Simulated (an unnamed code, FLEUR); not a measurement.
An unnamed-code input for a self-consistent single point of NbP₂ (P1, 6 atoms in the cell) (DFT, LDA (PW92), plane waves, PAW files made with PBE):

Input for the unnamed code:
```yaml
crystal:
  lattice:
    - [4.44400000, -1.65186500, 0.00000000]
    - [4.44400000, 1.65186500, 0.00000000]
    - [-3.68224600, 0.00000000, 6.62289600]
  atoms:
    - { symbol: Nb, position_ang: [4.50748469, -0.01859009, 5.27838188] }
    - { symbol: Nb, position_ang: [0.72350139, -0.01232126, 1.30513438] }
    - { symbol: P, position_ang: [1.99303294, -0.01556552, 5.97569998] }
    - { symbol: P, position_ang: [3.22336260, 0.00348378, 0.67476714] }
    - { symbol: P, position_ang: [-0.76980838, 0.03134414, 3.49879648] }
    - { symbol: P, position_ang: [5.93968875, 0.01164895, 3.13590814] }
kpoints:
  mp_grid: { grid: [6, 6, 3] }
hamiltonian:
  xc: lda
  pseudopotentials: { paw: { folder: ./paw }, kind: paw }
scf:
  occupations: { method: fermi_dirac, width: 0.0073 Ry }
output:
  forces: true
  eigenvalues: true
  stress: true
```

Task: Give the FLEUR input for the same structure, mesh, smearing and functional.

Result: This is the input that was run; spellings and numerical settings could be chosen otherwise.

Input of the input generator:

```
scf NbP2
&input film=f /
0.9373401222 -0.3484156933 0.0000000000
0.9373401222 0.3484156933 0.0000000000
-0.7766689729 -0.0000000000 1.3969185747
8.9593336495
1.0 1.0 1.0

6
41 0.8429580000 0.8317040000 0.7969900000
41 0.1667740000 0.1593150000 0.1970640000
15 0.6027590000 0.5933360000 0.9022790000
15 0.4038200000 0.4059290000 0.1018840000
15 0.1227670000 0.1417420000 0.5282880000
15 0.8609220000 0.8679740000 0.4734950000

&comp jspins=1 /
&exco xctyp='pz' /
&kpt div1=6 div2=6 div3=3 gamma=t /
&end /
```

```xml
<?xml version="1.0" encoding="UTF-8" standalone="no"?>
<fleurInput fleurInputVersion="0.39">
   <comment>
      scf NbP2                                                                                            
   </comment>
   <calculationSetup>
      <cutoffs Kmax="4.1" Gmax="14.3" GmaxXC="14.3" numbands="0"/>
      <scfLoop itmax="60" minDistance="0.00001" maxIterBroyd="40" imix="Anderson" alpha="0.05" precondParam="0.0" spinf="2.0"/>
      <coreElectrons ctail="T" frcor="F" kcrel="0" coretail_lmax="0"/>
      <xcFunctional name="pz" relativisticCorrections="F"/>
      <magnetism jspins="1"/>
      <soc l_soc="F" theta="0.0" phi="0.0" spav="F"/>
      <expertModes spex="0" secvar="F"/>
      <geometryOptimization l_f="T" forcealpha="1.0" forcemix="BFGS" epsdisp="0.00001" epsforce="0.00001"/>
      <ldaU l_linMix="F" mixParam="0.05" spinf="1.0"/>
   </calculationSetup>
   <cell>
      <bzIntegration valenceElectrons="46.0" mode="hist" fermiSmearingEnergy="0.00367493">
         <kPointListSelection listName="default-1"/>
         <!-- k-points included here -->
         <xi:include xmlns:xi="http://www.w3.org/2001/XInclude" href="kpts.xml"> </xi:include>
      </bzIntegration>
      <!-- symmetry operations included here -->
      <xi:include xmlns:xi="http://www.w3.org/2001/XInclude" href="sym.xml"> </xi:include>
      <bulkLattice scale="1.0">
         <bravaisMatrix>
            <row-1>    8.3979428978529018    -3.1215724449965614     0.0000000000000000</row-1>
            <row-2>    8.3979428978529018     3.1215724449965614     0.0000000000000000</row-2>
            <row-3>   -6.9584364634255733     0.0000000000000000    12.5154595919212888</row-3>
         </bravaisMatrix>
      </bulkLattice>
   </cell>
   <atomSpecies>
      <species name="Niobium (Nb)" element="Nb" atomicNumber="41">
         <mtSphere radius="2.53" gridPoints="873" logIncrement="0.015"/>
         <atomicCutoffs lmax="10" lnonsphr="8"/>
         <electronConfig flipSpins="F">
            <coreConfig>(1s1/2) (2s1/2) (2p1/2) (2p3/2) (3s1/2) (3p1/2) (3p3/2) (3d3/2) (3d5/2)</coreConfig>
            <valenceConfig>(4s1/2) (4p1/2) (4p3/2) (5s1/2) (4d3/2) (4d5/2)</valenceConfig>
            <stateOccupation state="(5s1/2)" spinUp="0.5" spinDown="0.5"/>
            <stateOccupation state="(4d3/2)" spinUp="0.8" spinDown="0.8"/>
            <stateOccupation state="(4d5/2)" spinUp="1.2" spinDown="1.2"/>
         </electronConfig>
         <energyParameters s="5" p="5" d="4" f="4"/>
         <lo type="SCLO" l="0" n="4" eDeriv="0"/>
         <lo type="SCLO" l="1" n="4" eDeriv="0"/>
      </species>
      <species name="Phosphorous (P)" element="P" atomicNumber="15">
         <mtSphere radius="1.94" gridPoints="671" logIncrement="0.017"/>
         <atomicCutoffs lmax="8" lnonsphr="6"/>
         <electronConfig flipSpins="F">
            <coreConfig>(1s1/2) (2s1/2) (2p1/2) (2p3/2)</coreConfig>
            <valenceConfig>(3s1/2) (3p1/2) (3p3/2)</valenceConfig>
            <stateOccupation state="(3p1/2)" spinUp="0.5" spinDown="0.5"/>
            <stateOccupation state="(3p3/2)" spinUp="1.0" spinDown="1.0"/>
         </electronConfig>
         <energyParameters s="3" p="3" d="3" f="4"/>
      </species>
   </atomSpecies>
   <atomGroups>
      <atomGroup species="Niobium (Nb)">
         <relPos label="                   1">-.1570420000 -.1682960000 -.2030100000</relPos>
         <force calculate="T" relaxXYZ="TTT"/>
      </atomGroup>
      <atomGroup species="Niobium (Nb)">
         <relPos label="                   2">.1667740000 .1593150000 .1970640000</relPos>
         <force calculate="T" relaxXYZ="TTT"/>
      </atomGroup>
      <atomGroup species="Phosphorous (P)">
         <relPos label="                   3">-.3972410000 -.4066640000 -.0977210000</relPos>
         <force calculate="T" relaxXYZ="TTT"/>
      </atomGroup>
      <atomGroup species="Phosphorous (P)">
         <relPos label="                   4">.4038200000 .4059290000 .1018840000</relPos>
         <force calculate="T" relaxXYZ="TTT"/>
      </atomGroup>
      <atomGroup species="Phosphorous (P)">
         <relPos label="                   5">.1227670000 .1417420000 -.4717120000</relPos>
         <force calculate="T" relaxXYZ="TTT"/>
      </atomGroup>
      <atomGroup species="Phosphorous (P)">
         <relPos label="                   6">-.1390780000 -.1320260000 .4734950000</relPos>
         <force calculate="T" relaxXYZ="TTT"/>
      </atomGroup>
   </atomGroups>
   <output dos="F" band="F" slice="F">
      <checks vchk="F" cdinf="F"/>
      <bandDOS minEnergy="-.5*Htr" maxEnergy="0.5*Htr" sigma="0.015" storeEVData="T"/>
      <vacuumDOS vacdos="F" integ="F" star="F" nstars="0" locx1="0.0" locy1="0.0" locx2="0.0" locy2="0.0" nstm="0" tworkf="0.0"/>
      <unfoldingBand unfoldBand="F" supercellX="1" supercellY="1" supercellZ="1"/>
      <plotting iplot="0" polar="F">
         <plot TwoD="T" vec1="  1.0  0.0  0.0" vec2="  0.0  1.0  0.0" vec3="  0.0  0.0  1.0" zero="  0.0  0.0  0.0" file="plot"/>
      </plotting>
      <chargeDensitySlicing numkpt="0" minEigenval="0.0" maxEigenval="0.0" nnne="0" pallst="F"/>
      <specialOutput eonly="F"/>
      <magneticCircularDichroism mcd="F" energyLo="-10.0" energyUp="0.0"/>
   </output>
  <!-- We include the file relax.xml here to enable relaxations (see documentation) -->
  <xi:include xmlns:xi="http://www.w3.org/2001/XInclude" href="relax.xml"> <xi:fallback/> </xi:include>
</fleurInput>
```

Basis settings and potentials, where a program has them, do not carry over. This input uses DFT, LDA (Perdew-Zunger), all-electron FLAPW (FLEUR), scalar-relativistic valence. LDA parametrisations can differ slightly between programs. The width in Ry is rounded to four decimals.

The starting cell comes from a database of computed structures (which also holds hypothetical and non-ambient phases and stackings), without a prior relaxation at this level. Its atoms were displaced at random from the sites of space group no. 12.
